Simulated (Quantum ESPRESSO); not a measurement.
Quantum ESPRESSO 7.5, DFT, PBE, plane waves, SSSP 1.1.2 efficiency PBE: diamond-structure Si, atoms displaced (Si24), 24 atoms. Basis and mesh were picked for this test and aren't claimed converged.

```yaml
cell: 5.43, 5.43, 16.29 Å; 90, 90, 90°
distance_to_the_nearest_atom: 2.07 to 2.34 Å
task: scf
k mesh: 3×3×1
ecutwfc: 45 Ry
ecutrho: 360 Ry
occupations: fixed
conv_thr: 2.4e-08 Ry
tprnfor: true
tstress: false
k-point pools (-nk): 2
diagonalization: david (default)
k-points computed: 5
bands: 48
electrons: 96
G-vectors of the density: 373797
FFT grid: 64×64×192
```

Settings of this run: mixing_mode = local-TF, mixing_beta = 0.1, mixing_ndim = 8; 8 ranks.

```tsv
SCF iteration	band solver's avg # of iterations (first pass)	estimated scf accuracy (Ry)
1	2.0	0.69060207
2	1.0	0.61257995
3	1.6	0.01888496
4	6.4	0.00826875
5	4.8	0.00621880
6	4.4	0.00556650
7	1.0	0.00237400
8	2.6	0.00055771
9	7.2	0.00038571
10	1.6	0.00034618
11	1.2	0.00029836
12	1.2	0.00025239
13	1.0	0.00020061
14	3.4	0.00004117
…	…	…
19	4.8	0.00000038
20	8.2	0.00000031
21	1.2	0.00000031
22	1.0	0.00000032
23	1.8	0.00000049
24	1.2	0.00000044
25	1.0	0.00000047
26	1.2	0.00000047
…	…	…
30	3.0	0.00000026
31	5.6	0.00000044
32	2.4	0.00000023
33	4.8	0.00000024
34	3.4	0.00000029
35	2.6	0.00000010
36	2.8	0.00000004
37	6.2	0.00000002
```

It converged after 37 SCF iterations.

**Question.** Which change of one setting makes this cycle converge in far fewer steps?

**Answer.** One answer among several that fit: mixing_beta = 0.7 (15 SCF iterations), all else kept. The other changes of this size gave: mixing_beta = 0.4 (19); mixing_beta = 0.2 (28); mixing_mode = TF (30); mixing_mode = plain (33). With more settings changed, the fewest of all runs of this system: mixing_mode = TF, mixing_beta = 1 (11). The first change moves the result by: energy equal as printed, forces (largest component) 0.32 meV/Å. Counts are of single runs.
